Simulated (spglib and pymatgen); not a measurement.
```cif
data_Eu2Ga8
_chemical_formula_sum 'Eu2 Ga8'
_space_group_name_H-M_alt 'I4/mmm'
_space_group_IT_number 139
_space_group_name_Hall '-I 4 2'
_cell_length_a 4.37722
_cell_length_b 4.37722
_cell_length_c 10.54757
_cell_angle_alpha 90.000
_cell_angle_beta 90.000
_cell_angle_gamma 90.000
loop_
_atom_site_label
_atom_site_type_symbol
_atom_site_symmetry_multiplicity
_atom_site_Wyckoff_symbol
_atom_site_fract_x
_atom_site_fract_y
_atom_site_fract_z
_atom_site_occupancy
Eu1 Eu 2 a 0.00000 0.00000 0.00000 1
Ga1 Ga 4 e 0.00000 0.00000 0.38295 1
Ga2 Ga 4 d 0.00000 0.50000 0.25000 1
```

Problem. What layers does a cut along (001) meet, and what is the surface unit cell?

Solution. Surface mesh 4.377 Å × 4.377 Å, angle 90.0°, area 19.16 Å². The stacking repeats (up to a lateral shift) every 5.274 Å. Layers (atoms within 0.1 Å grouped), per mesh:

```csv
layer,height (Å),atoms,gap to next (Å)
1,0.00,Ga2,1.40
2,1.40,Ga,1.23
3,2.64,Eu,1.23
4,3.87,Ga,1.40
```

Structure: Materials Project mp-21884, relaxed with DFT. Analysis: spglib and pymatgen, 0.01 Å.
